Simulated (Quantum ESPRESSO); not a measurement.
# MnInF3: parallel moments in the primitive cell, part 2 of 2

Aim: the moments that MnInF3 holds when they start parallel.

Quantum ESPRESSO 7.5; PBE with U = 4 eV on Mn d (ortho-atomic projectors); plane waves with GBRV 1.5 PBE potentials, no spin-orbit coupling.

So far: Starting point; Start 1: ferro +; Start 2: no spin polarisation.

## (4) An input with a fault

As a test, an input with a fault in it is run.

The input, pw.in:

```
&CONTROL
  calculation = 'scf'
  prefix = 'pwscf'
  outdir = './tmp'
  pseudo_dir = './pseudo'
  disk_io = 'nowf'
  tprnfor = .true.
  tstress = .true.
/
&SYSTEM
  ibrav = 0
  nat = 5
  ntyp = 3
  ecutwfc = 40
  ecutrho = 280
  nbnd = 36
  occupations = 'smearing'
  smearing = 'fd'
  degauss = 0.02204959
  nspin = 2
  starting_magnetization(1) = 0.3
  starting_magnetization(2) = 0
  starting_magnetization(3) = 0
/
&ELECTRONS
  conv_thr = 1d-08
  electron_maxstep = 50
  mixing_beta = 0.003
  mixing_ndim = 1
/
ATOMIC_SPECIES
Mn     54.9380 mn_pbe_v1.5.uspp.F.UPF
In    114.8180 in_pbe_v1.4.uspp.F.UPF
F      18.9984 f_pbe_v1.4.uspp.F.UPF
CELL_PARAMETERS angstrom
   3.0460558405    1.7586411595    2.4845750641
  -3.0460558405    1.7586411595    2.4845750641
   0.0000000000   -3.5172823189    2.4845750641
ATOMIC_POSITIONS crystal
Mn      0.5117510000    0.5117510000    0.5117510000
In      0.0072800000    0.0072800000    0.0072800000
F       0.5168330000    0.5168330000    0.0125200000
F       0.5168330000    0.0125200000    0.5168330000
F       0.0125200000    0.5168330000    0.5168330000
K_POINTS automatic
6 6 6 0 0 0
HUBBARD {ortho-atomic}
U Mn-3d 4.0000
```

Run with:

```sh
$ OMP_NUM_THREADS=1 mpirun -n 2 pw.x -nk 2 -in pw.in > pw.out
```

The program printed:

```text
     [... lines left out ...]
Program PWSCF v.7.5 starts
     [... lines left out ...]
     number of atoms/cell      =            5
     [... lines left out ...]
     number of electrons       =        49.00
     number of Kohn-Sham states=           36
     kinetic-energy cutoff     =      40.0000  Ry
     charge density cutoff     =     280.0000  Ry
     scf convergence threshold =      1.0E-08
     [... lines left out ...]
      6 Sym. Ops. (no inversion) found
     [... lines left out ...]
     number of k points=    32  Fermi-Dirac smearing, width (Ry)=  0.0220
     [... lines left out ...]
     iteration # 50     ecut=    40.00 Ry     beta= 0.00
     [... lines left out ...]
     estimated scf accuracy    <       0.07695821 Ry
     total magnetization       =     5.00 Bohr mag/cell
     absolute magnetization    =     5.02 Bohr mag/cell
     [... lines left out ...]
     convergence NOT achieved after  50 iterations: stopping
[key lines of the parts left out:]
total energy              =    -490.77214003 Ry
```

Wall time 2.8 min (2 MPI ranks of Arm Neoverse V2, shared host); peak memory 0.39 GiB.

Residual by cycle:

cycle, log10 residual and a bar:
```
        1        1.9 ##############################
        5        0.8 ############
       10        0.7 ###########
       14        0.7 ##########
       19        0.6 ##########
       23        0.6 #########
       28        0.5 ########
       32        0.5 #######
       37        0.2 ##
       41        0.1 ##
       46        0.1 #
       50        0.0
```

No converged result was reached; the numbers in the log don't describe the system.

After 50 cycles the residual stands at 1.0, against 3.5 at cycle 26 and a least value of 1.0. The cap of 50 cycles in the input ended the loop.

The fault put into the input: mixing far too weak.

## (5) Ranking

An order is kept where moments of 0.15 μB or more survive with the typed signs; meshes match where a doubled cell samples the same k points as the first cell.

Orders:

| start | final state | typed order kept | energy over the lowest (meV a seeded atom) | largest site moment (μB) | net moment (μB a cell of the first run) | mesh matched | CPU time (s) |
| --- | --- | --- | --- | --- | --- | --- | --- |
| ferro + | ferromagnetic | yes | 0 | 4.289 | 4.998 | yes | 114.7 |
| no spin polarisation | non-magnetic | - | 4546 | 0 | 0 | yes | 65.35 |

## (6) The lowest state again, with its states saved

Changes to pw.in since step 4:

```diff
@@ -5,3 +5,3 @@
   pseudo_dir = './pseudo'
-  disk_io = 'nowf'
+  disk_io = 'low'
   tprnfor = .true.
@@ -11,2 +11,3 @@
   ibrav = 0
+  celldm(1) = 8
   nat = 5
@@ -15,3 +16,3 @@
   ecutrho = 280
-  nbnd = 36
+  nbnd = 40
   occupations = 'smearing'
@@ -26,5 +27,4 @@
   conv_thr = 1d-08
-  electron_maxstep = 50
-  mixing_beta = 0.003
-  mixing_ndim = 1
+  electron_maxstep = 150
+  mixing_beta = 0.3
 /
@@ -34,6 +34,6 @@
 F      18.9984 f_pbe_v1.4.uspp.F.UPF
-CELL_PARAMETERS angstrom
-   3.0460558405    1.7586411595    2.4845750641
-  -3.0460558405    1.7586411595    2.4845750641
-   0.0000000000   -3.5172823189    2.4845750641
+CELL_PARAMETERS alat
+   0.7195264123577    0.4154187678687    0.5868958009029
+  -0.7195264123577    0.4154187678687    0.5868958009029
+   0.0000000000000   -0.8308375357137    0.5868958009029
 ATOMIC_POSITIONS crystal
```

The program printed:

```text
     [... lines left out ...]
Program PWSCF v.7.5 starts
     [... lines left out ...]
     number of atoms/cell      =            5
     [... lines left out ...]
     number of electrons       =        49.00
     number of Kohn-Sham states=           40
     kinetic-energy cutoff     =      40.0000  Ry
     charge density cutoff     =     280.0000  Ry
     scf convergence threshold =      1.0E-08
     [... lines left out ...]
      6 Sym. Ops. (no inversion) found
     [... lines left out ...]
     number of k points=    32  Fermi-Dirac smearing, width (Ry)=  0.0220
     [... lines left out ...]
     iteration # 12     ecut=    40.00 Ry     beta= 0.30
     [... lines left out ...]
     Magnetic moment per site  (integrated on atomic sphere of radius R)
     atom   1 (R=0.210)  charge= 12.4039  magn=  4.2886
     atom   2 (R=0.291)  charge= 11.0603  magn= -0.0017
     atom   3 (R=0.210)  charge=  6.7474  magn=  0.0468
     atom   4 (R=0.210)  charge=  6.7474  magn=  0.0468
     atom   5 (R=0.210)  charge=  6.7474  magn=  0.0468
     [... lines left out ...]
     Tr[ns(  1)] (up, down, total) =   4.98402  0.18713  5.17115
     [... lines left out ...]
     the Fermi energy is     7.2165 ev
!    total energy              =    -490.78552673 Ry
     estimated scf accuracy    <          2.4E-09 Ry
     smearing contrib. (-TS)   =      -0.00088134 Ry
     [... lines left out ...]
     total magnetization       =     5.00 Bohr mag/cell
     absolute magnetization    =     5.01 Bohr mag/cell
     convergence has been achieved in  12 iterations
     [... lines left out ...]
     Total force =     0.001466     Total SCF correction =     0.000065
     [... lines left out ...]
          total   stress  (Ry/bohr**3)                   (kbar)     P=       -0.58
     [... lines left out ...]
```

The job ended after 62 s (2 MPI ranks; peak memory 0.38 GiB; 2.1 min of CPU time).

Numbers from this step:

```
smearing term TS       : 0.01199 eV
pressure               : -0.058 GPa
magnetization          : 4.998 μB
absolute magnetization : 5.009 μB
final state            : ferromagnetic
largest moment         : 4.289 μB
```

## (7) Another way to count moments

projwfc.x projects the saved states on orthogonalised atomic orbitals of the pseudopotential files.

The program printed:

```text
[banner, memory and clock lines left out]
Program PROJWFC v.7.5 starts

     [... lines left out ...]
     IMPORTANT: XC functional enforced from input :
     Exchange-correlation= PBE
                           (   1   4   3   4   0   0   0)
     Any further DFT definition will be discarded
     Please, verify this is what you really want

     G-vector sticks info

     Check: negative core charge=   -0.000021

     negative rho (up, down):  0.000E+00 8.182E-04

     Gaussian broadening (read from input): ngauss,degauss=   0    0.010000

     Calling projwave ....

  Problem Sizes
  natomwfc =           34
  nbnd     =           40
  nkstot   =           64
  npwx     =         2325
  nkb      =           60

     Atomic states used for projection
     (read from pseudopotential files):

     state #   1: atom   1 (Mn ), wfc  1 (l=0 m= 1)
     state #   2: atom   1 (Mn ), wfc  2 (l=1 m= 1)
     state #   3: atom   1 (Mn ), wfc  2 (l=1 m= 2)
     state #   4: atom   1 (Mn ), wfc  2 (l=1 m= 3)
     state #   5: atom   1 (Mn ), wfc  3 (l=0 m= 1)
     state #   6: atom   1 (Mn ), wfc  4 (l=2 m= 1)
     state #   7: atom   1 (Mn ), wfc  4 (l=2 m= 2)
     state #   8: atom   1 (Mn ), wfc  4 (l=2 m= 3)
     state #   9: atom   1 (Mn ), wfc  4 (l=2 m= 4)
     state #  10: atom   1 (Mn ), wfc  4 (l=2 m= 5)
     state #  11: atom   1 (Mn ), wfc  5 (l=1 m= 1)
     state #  12: atom   1 (Mn ), wfc  5 (l=1 m= 2)
     state #  13: atom   1 (Mn ), wfc  5 (l=1 m= 3)
     state #  14: atom   2 (In ), wfc  1 (l=2 m= 1)
     state #  15: atom   2 (In ), wfc  1 (l=2 m= 2)
     state #  16: atom   2 (In ), wfc  1 (l=2 m= 3)
     state #  17: atom   2 (In ), wfc  1 (l=2 m= 4)
     state #  18: atom   2 (In ), wfc  1 (l=2 m= 5)
     state #  19: atom   2 (In ), wfc  2 (l=0 m= 1)
     state #  20: atom   2 (In ), wfc  3 (l=1 m= 1)
     state #  21: atom   2 (In ), wfc  3 (l=1 m= 2)
     state #  22: atom   2 (In ), wfc  3 (l=1 m= 3)
     state #  23: atom   3 (F  ), wfc  1 (l=0 m= 1)
     state #  24: atom   3 (F  ), wfc  2 (l=1 m= 1)
     state #  25: atom   3 (F  ), wfc  2 (l=1 m= 2)
     state #  26: atom   3 (F  ), wfc  2 (l=1 m= 3)
     state #  27: atom   4 (F  ), wfc  1 (l=0 m= 1)
     state #  28: atom   4 (F  ), wfc  2 (l=1 m= 1)
     state #  29: atom   4 (F  ), wfc  2 (l=1 m= 2)
     state #  30: atom   4 (F  ), wfc  2 (l=1 m= 3)
     state #  31: atom   5 (F  ), wfc  1 (l=0 m= 1)
     state #  32: atom   5 (F  ), wfc  2 (l=1 m= 1)
     state #  33: atom   5 (F  ), wfc  2 (l=1 m= 2)
     state #  34: atom   5 (F  ), wfc  2 (l=1 m= 3)

 [... projections of the bands left out ...]

Lowdin Charges:

     Atom #   1: total charge =  14.5398, s =  2.3878, p =  6.9809, d =  5.1712,
                 spin up      =   9.7049, s =  1.2139,
                 spin up      =   9.7049, p =  3.5070, pz=  1.1690, px=  1.1690, py=  1.1690,
                 spin up      =   9.7049, d =  4.9840, dz2=  0.9987, dxz=  0.9955, dyz=  0.9955, dx2-y2=  0.9971, dxy=  0.9971,
                 spin down    =   4.8349, s =  1.1738,
                 spin down    =   4.8349, p =  3.4739, pz=  1.1579, px=  1.1580, py=  1.1580,
                 spin down    =   4.8349, d =  0.1871, dz2=  0.0203, dxz=  0.0488, dyz=  0.0488, dx2-y2=  0.0346, dxy=  0.0346,
                 polarization =   4.8700, s =  0.0401, p =  0.0330, d =  4.7969,
     Atom #   2: total charge =  12.0980, s =  1.7058, p =  0.3991, d =  9.9931,
                 spin up      =   6.0443, s =  0.8509,
                 spin up      =   6.0443, p =  0.1968, pz=  0.0660, px=  0.0654, py=  0.0654,
                 spin up      =   6.0443, d =  4.9966, dz2=  0.9991, dxz=  0.9994, dyz=  0.9994, dx2-y2=  0.9993, dxy=  0.9993,
                 spin down    =   6.0537, s =  0.8549,
                 spin down    =   6.0537, p =  0.2023, pz=  0.0679, px=  0.0672, py=  0.0672,
                 spin down    =   6.0537, d =  4.9965, dz2=  0.9991, dxz=  0.9994, dyz=  0.9994, dx2-y2=  0.9993, dxy=  0.9993,
                 polarization =  -0.0093, s = -0.0039, p = -0.0056, d =  0.0001,
     Atom #   3: total charge =   7.4279, s =  1.8445, p =  5.5834, d =  0.0000,
                 spin up      =   3.7357, s =  0.9266,
                 spin up      =   3.7357, p =  2.8091, pz=  0.9363, px=  0.9538, py=  0.9190,
                 spin up      =   3.7357, d =  0.0000, dz2=  0.0000, dxz=  0.0000, dyz=  0.0000, dx2-y2=  0.0000, dxy=  0.0000,
                 spin down    =   3.6922, s =  0.9179,
                 spin down    =   3.6922, p =  2.7743, pz=  0.9247, px=  0.9430, py=  0.9066,
                 spin down    =   3.6922, d =  0.0000, dz2=  0.0000, dxz=  0.0000, dyz=  0.0000, dx2-y2=  0.0000, dxy=  0.0000,
                 polarization =   0.0435, s =  0.0087, p =  0.0348, d =  0.0000,
     Atom #   4: total charge =   7.4279, s =  1.8445, p =  5.5834, d =  0.0000,
                 spin up      =   3.7357, s =  0.9266,
                 spin up      =   3.7357, p =  2.8091, pz=  0.9363, px=  0.9277, py=  0.9451,
                 spin up      =   3.7357, d =  0.0000, dz2=  0.0000, dxz=  0.0000, dyz=  0.0000, dx2-y2=  0.0000, dxy=  0.0000,
                 spin down    =   3.6922, s =  0.9179,
                 spin down    =   3.6922, p =  2.7743, pz=  0.9247, px=  0.9157, py=  0.9339,
                 spin down    =   3.6922, d =  0.0000, dz2=  0.0000, dxz=  0.0000, dyz=  0.0000, dx2-y2=  0.0000, dxy=  0.0000,
                 polarization =   0.0435, s =  0.0087, p =  0.0348, d =  0.0000,
     Atom #   5: total charge =   7.4279, s =  1.8445, p =  5.5834, d =  0.0000,
                 spin up      =   3.7357, s =  0.9266,
                 spin up      =   3.7357, p =  2.8091, pz=  0.9363, px=  0.9277, py=  0.9451,
                 spin up      =   3.7357, d =  0.0000, dz2=  0.0000, dxz=  0.0000, dyz=  0.0000, dx2-y2=  0.0000, dxy=  0.0000,
                 spin down    =   3.6922, s =  0.9179,
                 spin down    =   3.6922, p =  2.7743, pz=  0.9247, px=  0.9157, py=  0.9339,
                 spin down    =   3.6922, d =  0.0000, dz2=  0.0000, dxz=  0.0000, dyz=  0.0000, dx2-y2=  0.0000, dxy=  0.0000,
                 polarization =   0.0435, s =  0.0087, p =  0.0348, d =  0.0000,
     Spilling Parameter:   0.0016
```

It took 1.8 s on 2 MPI ranks; peak memory 0.11 GiB; 3.8 s of CPU time.

| atom | moment in the sphere (μB) | Löwdin moment (μB) | Löwdin charge (e) |
| --- | --- | --- | --- |
| Mn1 | 4.289 | 4.870 | 14.540 |
| In2 | -0.002 | -0.009 | 12.098 |
| F3 | 0.047 | 0.043 | 7.428 |
| F4 | 0.047 | 0.043 | 7.428 |
| F5 | 0.047 | 0.043 | 7.428 |

## (8) Occupations of the corrected shells in the lowest state

Occupations of the Hubbard shells:

| block | type | shell | spin | electrons | occupation numbers |
| --- | --- | --- | --- | --- | --- |
| 1 | Mn | 3d | up | 4.984 | 0.994 0.994 0.999 0.999 0.999 |
| 1 | Mn | 3d | down | 0.1871 | 0.020 0.020 0.020 0.063 0.063 |

## (9) What came out

```
state found                              : ferromagnetic (from ferro +)
largest site moment                      : 4.29 μB
state without moments (under the same U) : 4546 meV a seeded atom higher
```

Under a U the spinless run pays the Hubbard penalty of a partly filled shell, so its energy overstates what forming the moments gains. The largest moment reads 4.29 μB in the sphere and 4.87 μB by Löwdin projection; a site moment hangs on how space is shared out. No opposed start was run, so this says nothing of the order that the crystal takes. Energies are free energies at an electronic temperature of 3480 K, which lowers moments and differences where the moments are itinerant.

[Logs and program files are shortened in this print: banners, set-up blocks, solver, clock and traceback lines can be left out without a mark of their own.]

[Logs are printed without paths, hosts, clocks, repeated set-up lines and the standing remarks that a program may print on its own settings, such as how far it seeks lower states.]

[Hosts, paths, dates, database ids (printed as entryN), source tags and the programs' standing remarks are cut or masked in the printed files.]

[Where a cell is said to come from a database of computed structures, the database is the Materials Project.]
